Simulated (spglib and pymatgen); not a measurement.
# MoF$_{3}$: a form to analyse

```
MoF3
1.0
    2.57162     1.48472     4.83110
   -2.57162     1.48472     4.83110
    0.00000    -2.96945     4.83110
Mo F
2 6
Cartesian
  0.00000   2.96945   9.66221
  0.00000   0.00000   7.24665
  1.66552  -0.08468   8.45443
 -1.66552   0.08468   6.03888
 -0.75942   1.48472   8.45443
  0.75942  -1.48472   6.03888
 -0.90610  -1.40004   8.45443
  0.90610   1.40004   6.03888
```

Q: Give the reciprocal lattice vectors (with 2π) and the volume of the Brillouin zone.

A: rows in 1/Å:
```
 1.2216   0.7053   0.4335
-1.2216   0.7053   0.4335
 0.0000  -1.4106   0.4335
```

Zone volume 2.241 Å⁻³.

Q: How many irreducible k-points remain of a Γ-centred 8×8×8 mesh, with time reversal?

A: 65 of 512.

Structure: Materials Project mp-557539, relaxed with DFT. Worked out with spglib and pymatgen to 0.01 Å.
